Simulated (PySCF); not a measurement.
Gas-phase reaction: Si2H6 + 2 SiH3F = 2 SiH2F + 2 SiH4

Energies from PySCF, thermal terms from the rigid-rotor harmonic-oscillator model, ideal gas at 1 bar. † marks an energy on the PBE0/def2-TZVP geometry and frequencies; other levels use their own. 6-31G* has spherical d functions here. Open shells (unrestricted): SiH2F (multiplicity 2); the rest are closed-shell singlets. B3LYP is the form with VWN-RPA correlation. SiH2F: computed as isolated molecules; such fragments, hydroxides, amides, oligomers or adducts are transient or little studied in the gas.

B3LYP/def2-TZVP† gives ΔH°(298 K) = 311 kJ.

What do HF/6-31G*, PBE0/def2-SVP†, LDA/def2-TZVP† give?

HF/6-31G*: 266 kJ; PBE0/def2-SVP†: 324 kJ; LDA/def2-TZVP†: 357 kJ. For scale, ΔH°(298 K) is 311 kJ at this level, 342 kJ at ωB97M-V/def2-TZVP†, and runs from 251 to 357 kJ over the 19 levels computed.
